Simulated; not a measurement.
Unnamed-code run on MoS2 (P3m1, 6 atoms in the cell): self-consistent single point

Level of theory: PBE, PAW files (plane waves; the unnamed code).

The input file:

Input for the unnamed code:
```yaml
crystal:
  lattice:
    - [1.572100, -2.722957, 0.000000]
    - [1.572100, 2.722957, 0.000000]
    - [0.000000, 0.000000, 12.238500]
  atoms:
    - { symbol: Mo, position_ang: [1.572100, 0.907654, 3.109619] }
    - { symbol: Mo, position_ang: [1.572100, -0.907654, 9.178875] }
    - { symbol: S, position_ang: [1.572100, 0.907654, 10.757642] }
    - { symbol: S, position_ang: [1.572100, -0.907654, 4.638392] }
    - { symbol: S, position_ang: [1.572100, -0.907654, 1.480859] }
    - { symbol: S, position_ang: [1.572100, 0.907654, 7.600109] }
basis:
  ecutwfc: 420.0 eV
kpoints:
  mp_grid: { grid: [9, 9, 2] }
hamiltonian:
  xc: pbe
  pseudopotentials: { paw: { folder: ./paw }, kind: paw }
scf:
  occupations: { method: fermi_dirac, width: 0.01 eV }
output:
  forces: true
  eigenvalues: true
  stress: true
```

Log, with long lists cut:

```
WARN the atoms were moved onto the symmetric positions of the space group found under crystal.symmetry.tolerance 1.0e-5 (fractional …
WARN dft: RAYON_NUM_THREADS=1 ignored (pool sized by the plan → 1); use --threads N
Pseudopotentials: kind: paw
Pseudopotential: Mo, paw, valence charge 14
Pseudopotential: S, paw, valence charge 6
Crystal: 6 atoms, lattice volume = 104.780 Å³
Basis set: ecut = 420 eV, 2009 PW (Γ), exchange–correlation on 48×48×180 points (8 copies of the dense FFT grid, shifted against one another)
Bands: 32, of which v1, the nominal top of the filled ones, is band 26 counted from 1 (25 counted from 0)
Symmetry: 6 space group operations
Space group: P3m1 (ITA 156), of the structure as read, at distance tolerance 4.7e-5 Å
k-points: 24 of 162 (time reversal used)
Initial density: superposition of atomic densities (chi_scale 0.1, normalization cell, long waves kept (reshape's long-wave potential 0.08 eV rms))
Initial wavefunctions: pseudopotential atomic-orbital guess
Eigensolver: davidson
Functional: x = pbe(κ = 0.804, μ = 0.2195149727645171), c = pbe(β = 0.06672455060314922)
SCF iter   1: F=—  HF=-13527.050411 eV  |F-HF|=—  |Δ(HF+E_count)|=         —  Δρ=6.07e-2  dr2=4.94e0  ethr=3.10e-3  ⟨swp⟩=8.8  Hψ=4090  notcnv=0
all-band conjugate gradients solve this SCF's bands
preconditioner: auto → Resta (q_TF=auto, 2.428 Å⁻¹)
SCF iter   2: F=—  HF=-13525.893045 eV  |F-HF|=—  |Δ(HF+E_count)|=    1.16e0  Δρ=3.15e-2  dr2=1.32e0  ethr=3.10e-3  ⟨swp⟩=2.4  Hψ=1444  notcnv=0  defer=34
SCF iter   3: F=—  HF=-13525.521167 eV  |F-HF|=—  |Δ(HF+E_count)|=   3.72e-1  Δρ=5.53e-3  dr2=4.41e-2  ethr=2.54e-3  ⟨swp⟩=2.5  Hψ=1236  notcnv=0  defer=34
SCF iter   4: F=—  HF=-13525.519980 eV  |F-HF|=—  |Δ(HF+E_count)|=   1.19e-3  Δρ=1.45e-3  dr2=3.66e-3  ethr=8.47e-5  ⟨swp⟩=2.1  Hψ=1216  notcnv=0  defer=36
SCF iter   5: F=—  HF=-13525.521514 eV  |F-HF|=—  |Δ(HF+E_count)|=   1.53e-3  Δρ=5.96e-4  dr2=4.83e-4  ethr=7.04e-6  ⟨swp⟩=2.9  Hψ=1640  notcnv=0  defer=36
SCF iter   6: F=—  HF=-13525.521651 eV  |F-HF|=—  |Δ(HF+E_count)|=   1.37e-4  Δρ=9.35e-5  dr2=1.21e-5  ethr=9.29e-7  ⟨swp⟩=2.6  Hψ=1480  notcnv=0  defer=36
SCF iter   7: F=—  HF=-13525.521687 eV  |F-HF|=—  |Δ(HF+E_count)|=   3.60e-5  Δρ=2.63e-5  dr2=7.68e-7  ethr=2.32e-8  ⟨swp⟩=2.0  Hψ=1169  notcnv=0  defer=36
SCF iter   8: F=-13525.521689 eV  HF=-13525.521689 eV  |F-HF|=2.24e-8  |Δ(HF+E_count)|=   2.30e-6  Δρ=5.29e-6  dr2=3.47e-8  ethr=1.92e-10  ⟨swp⟩=13.0  Hψ=4207  notcnv=0
SCF 1 converged in 8 iterations: F = -13525.521689 eV  dr2 = 3.47e-8
SCF converged after 8 iterations
Free energy (F): -13525.521689 eV
Harris-Foulkes:  -13525.521689 eV  (|F-HF|=2.24e-8)
Internal energy: -13525.521689 eV  (E = F + TS)
E sigma→0 (E₀):  -13525.521689 eV
Fermi energy:    11.679622 eV
--- Per-component energies (eV) ---
  E_band       = -293.995890
  E_kinetic    = 1269.793751
  E_local      = -3817.585945  (includes V_loc(G=0)·N_el)
  E_nonlocal   = 433.850692
  E_hartree    = 1474.684997
  E_xc         = -709.501715
  E_vxc        = -772.333036  (∫ρ·V_xc dr)
  E_paw        = -8857.253741  (= ΣΔE_a)
  E_vpaw       = -357.085106  (= ΣTr[D̂ρ^β])
  E_aug_tail   = 0.000089  (compensation charges beyond the density's cutoff)
  E_ewald      = -3319.509817
  E_smearing   = -0.000000  (= −TS)
  E_closure    = 0.000000  (closes the sum)
  Σ components = -13525.521689   (vs F -13525.521689, Δ=0.00e0)
--- Forces (eV/Å), atoms counted from 1 ---
  atom   1  Mo    -0.00000000    -0.00000000    -1.49556142
  atom   2  Mo     0.00000000     0.00000000     0.01152271
  atom   3  S     -0.00000000     0.00000000    -0.18793649
  atom   4  S      0.00000000    -0.00000000     0.59612156
  atom   5  S      0.00000000    -0.00000000     0.88490708
  atom   6  S      0.00000000     0.00000000     0.19094417
  max |Σ_I F_I| component: 2.40e-6 eV/Å
--- Stress (GPa, compression-positive) ---
        3.976514      -0.000000       0.000000
        0.000000       3.976514       0.000000
        0.000000       0.000000       1.897886
  P = ⅓ Tr σ = 3.2836 GPa (32.836 kbar)
  The stress holds the Pulay correction. Without it, at fixed plane waves, as pw.x and ABINIT print it: P = 3.2532 GPa
--- Band table (eV; the first three rows and the last of 24) ---
  k-point 0: bands = ["-50.2410", "-50.2399", "-24.3991", "-24.3972", "-24.1465", "-24.1465", "-24.1439", "-24.1439", "-3.7787", "-3.4631", "-2.6045", "-2.0964", "4.2935", "5.4232", "7.5991", "8.0211", "8.0211", "8.0719", "8.0719", "9.1725", [...]
  k-point 1: bands = ["-50.2410", "-50.2399", "-24.3991", "-24.3973", "-24.1465", "-24.1465", "-24.1439", "-24.1439", "-3.6572", "-3.6401", "-2.3377", "-2.3144", "4.7380", "4.7872", "8.0220", "8.0220", "8.0707", "8.0707", "8.4886", "8.6816", [...]
  k-point 2: bands = ["-50.2359", "-50.2348", "-24.3892", "-24.3874", "-24.1968", "-24.1941", "-24.1579", "-24.1553", "-3.5882", "-3.2760", "-2.5091", "-2.0270", "4.5101", "5.6325", "7.2793", "7.6310", "7.6725", "8.1936", "8.2682", "8.5296", [...]
  k-point 23: bands = ["-50.1916", "-50.1905", "-24.4605", "-24.4570", "-24.4144", "-24.4114", "-24.3033", "-24.3016", "-1.4486", "-1.3396", "-1.3326", "-1.2290", "5.0549", "5.0821", "5.8505", "5.8529", "6.4381", "6.4671", "6.7831", "6.7869", [...]
```

The run converged in 8 iterations.

The starting cell has typed, rounded lattice constants, without a prior relaxation at this level. Its lattice was rescaled by up to half a per cent. One atom was moved a little off its site on purpose. With a pressure of about 3 GPa the cell is away from its equilibrium volume at this level. Forces in this geometry exceed 1 eV/Å. The unnamed code's pressure includes its estimate of the finite-basis (Pulay) stress.
